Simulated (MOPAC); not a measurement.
Input file for MOPAC: PM3 on C2H6GeO (SMILES C=[CH][GeH2][OH]), a point of a torsion scan.

```
PM3 1SCF PRECISE CHARGE=0 THREADS=1
C2H6GeO

C      1.75413040 1    -0.32342390 1    -0.03049360 1
C      0.74044274 1     0.40906366 1    -0.46188783 1
Ge    -1.03059818 1     0.45213434 1     0.37385255 1
O     -1.10161764 1    -0.60022625 1     1.75960121 1
H      1.66656011 1    -0.94517346 1     0.84842184 1
H      2.71847603 1    -0.32963558 1    -0.51680543 1
H      0.87223055 1     1.02312190 1    -1.34195038 1
H     -2.10707227 1     0.03893813 1    -0.60819326 1
H     -1.39246080 1     1.77065543 1     0.98565025 1
H     -0.85983763 1    -1.51415336 1     1.62584564 1
```

The log:

```
*******************************************************************************
 **                                                                           **
 **                              MOPAC v23.2.5                                **
 **                                                                           **
 *******************************************************************************
 ** MOPAC's Digital Object Identifier: https://doi.org/10.5281/zenodo.6511958 **
 **                                                                           **
 ** Please cite the open-source release paper for use of this MOPAC version:  **
 ** J. E. Moussa and J. J. P. Stewart (2026)                                  **
 ** MOPAC: An open-source semiempirical molecular orbital program             **
 ** J. Open Source Softw., 11(119), 8025, https://doi.org/10.21105/joss.08025 **
 *******************************************************************************

                              PM3 CALCULATION RESULTS

 *******************************************************************************
 *  PM3        - The PM3 Hamiltonian to be used
 *
 *
 *
 *                 CHARGE ON SYSTEM = 0
 *
 *
 *
 *  PRECISE    - TIGHTER CRITERIA TO BE USED
 *  1SCF       - DO 1 SCF AND THEN STOP
 *  THREADS=1  - MULTI-THREADING NOT USED
 *  T=         - A TIME OF 172800.0 SECONDS REQUESTED
 *  DUMP=N     - RESTART FILE WRITTEN EVERY 7200.0 SECONDS REQUESTED
 *******************************************************************************
PM3 1SCF PRECISE CHARGE=0 THREADS=1
 C2H6GeO

   ATOM   CHEMICAL          X               Y               Z
  NUMBER   SYMBOL      (ANGSTROMS)     (ANGSTROMS)     (ANGSTROMS)

     1       C          1.75413040  *  -0.32342390  *  -0.03049360  *
     2       C          0.74044274  *   0.40906366  *  -0.46188783  *
     3      Ge         -1.03059818  *   0.45213434  *   0.37385255  *
     4       O         -1.10161764  *  -0.60022625  *   1.75960121  *
     5       H          1.66656011  *  -0.94517346  *   0.84842184  *
     6       H          2.71847603  *  -0.32963558  *  -0.51680543  *
     7       H          0.87223055  *   1.02312190  *  -1.34195038  *
     8       H         -2.10707227  *   0.03893813  *  -0.60819326  *
     9       H         -1.39246080  *   1.77065543  *   0.98565025  *
    10       H         -0.85983763  *  -1.51415336  *   1.62584564  *



          CARTESIAN COORDINATES

    NO.       ATOM           X           Y           Z

     1         C          1.7541     -0.3234     -0.0305
     2         C          0.7404      0.4091     -0.4619
     3        Ge         -1.0306      0.4521      0.3739
     4         O         -1.1016     -0.6002      1.7596
     5         H          1.6666     -0.9452      0.8484
     6         H          2.7185     -0.3296     -0.5168
     7         H          0.8722      1.0231     -1.3420
     8         H         -2.1071      0.0389     -0.6082
     9         H         -1.3925      1.7707      0.9857
    10         H         -0.8598     -1.5142      1.6258

  H: (PM3): J. J. P. STEWART, J. COMP. CHEM. 10, 209 (1989).
  C: (PM3): J. J. P. STEWART, J. COMP. CHEM. 10, 209 (1989).
  O: (PM3): J. J. P. STEWART, J. COMP. CHEM. 10, 209 (1989).
 Ge: (PM3): J. J. P. STEWART, J. COMP. CHEM. 12, 320-341 (1991).

           Empirical Formula: C2 H6 O Ge  =    10 atoms



      MOLECULAR POINT GROUP   :   C1


      RHF CALCULATION, NO. OF DOUBLY OCCUPIED LEVELS = 12


 -------------------------------------------------------------------------------
 PM3 1SCF PRECISE CHARGE=0 THREADS=1
 C2H6GeO



     1SCF WAS SPECIFIED, SO BFGS WAS NOT USED
     SCF FIELD WAS ACHIEVED


                              PM3 CALCULATION
                                                       MOPAC v23.2.5 Linux




          FINAL HEAT OF FORMATION =        -20.78468 KCAL/MOL =     -86.96308 KJ/MOL


          COSMO AREA              =        119.82 SQUARE ANGSTROMS
          COSMO VOLUME            =        109.52 CUBIC ANGSTROMS

          IONIZATION POTENTIAL    =         10.221514 EV
          HOMO LUMO ENERGIES (EV) =        -10.222  0.203
          NO. OF FILLED LEVELS    =         12
          MOLECULAR WEIGHT        =        118.6588         POINT GROUP:  C1

          MOLECULAR DIMENSIONS (Angstroms)

            Atom       Atom       Distance
            H     9    H     6     4.85473
            H    10    H     7     4.07284
            H     8    H     5     2.47587


          SCF CALCULATIONS        =          1





   ATOM   CHEMICAL          X               Y               Z
  NUMBER   SYMBOL      (ANGSTROMS)     (ANGSTROMS)     (ANGSTROMS)

     1       C          1.75413040  *  -0.32342390  *  -0.03049360  *
     2       C          0.74044274  *   0.40906366  *  -0.46188783  *
     3      Ge         -1.03059818  *   0.45213434  *   0.37385255  *
     4       O         -1.10161764  *  -0.60022625  *   1.75960121  *
     5       H          1.66656011  *  -0.94517346  *   0.84842184  *
     6       H          2.71847603  *  -0.32963558  *  -0.51680543  *
     7       H          0.87223055  *   1.02312190  *  -1.34195038  *
     8       H         -2.10707227  *   0.03893813  *  -0.60819326  *
     9       H         -1.39246080  *   1.77065543  *   0.98565025  *
    10       H         -0.85983763  *  -1.51415336  *   1.62584564  *

                             CARTESIAN COORDINATES

   1    C        1.754130400    -0.323423900    -0.030493600
   2    C        0.740442740     0.409063660    -0.461887830
   3   Ge       -1.030598180     0.452134340     0.373852550
   4    O       -1.101617640    -0.600226250     1.759601210
   5    H        1.666560110    -0.945173460     0.848421840
   6    H        2.718476030    -0.329635580    -0.516805430
   7    H        0.872230550     1.023121900    -1.341950380
   8    H       -2.107072270     0.038938130    -0.608193260
   9    H       -1.392460800     1.770655430     0.985650250
  10    H       -0.859837630    -1.514153360     1.625845640


           Empirical Formula: C2 H6 O Ge  =    10 atoms



      MOLECULAR POINT GROUP   :   C1


                  EIGENVALUES
 -35.44799 -32.39395 -20.39522 -17.08954 -16.06658 -15.47964 -14.22783 -12.98475
 -12.62393 -11.34232 -10.57957 -10.22151   0.20331   0.38587   0.50753   1.38338
   2.92140   3.86295   4.09133   5.25252   5.37990   5.68655


              NET ATOMIC CHARGES AND DIPOLE CONTRIBUTIONS

  ATOM NO.   TYPE          CHARGE      No. of ELECS.   s-Pop       p-Pop
    1          C          -0.120137        4.1201     1.17746     2.94268
    2          C          -0.270672        4.2707     1.24195     3.02872
    3         Ge           0.521534        3.4785     0.76176     2.71671
    4          O          -0.469470        6.4695     1.76728     4.70219
    5          H           0.075720        0.9243     0.92428
    6          H           0.076109        0.9239     0.92389
    7          H           0.087433        0.9126     0.91257
    8          H          -0.071374        1.0714     1.07137
    9          H          -0.025803        1.0258     1.02580
   10          H           0.196661        0.8033     0.80334
 DIPOLE           X         Y         Z       TOTAL
 POINT-CHG.    -0.024     0.443    -1.235     1.312
 HYBRID         0.494    -0.641    -0.255     0.848
 SUM            0.471    -0.197    -1.490     1.575


          ATOMIC ORBITAL ELECTRON POPULATIONS

     Atom    s        px        py        pz
    1  C   1.17746   0.96884   0.98127   0.99257
    2  C   1.24195   1.01063   1.00638   1.01171
    3 Ge   0.76176   0.94888   0.94249   0.82535
    4  O   1.76728   1.89781   1.25826   1.54613
    5  H   0.92428
    6  H   0.92389
    7  H   0.91257
    8  H   1.07137
    9  H   1.02580
   10  H   0.80334

 **********************
 *                    *
 * JOB ENDED NORMALLY *
 *                    *
 **********************




 == MOPAC DONE ==
```

The run finished.

Cost: around 0.03 core-seconds (rough).
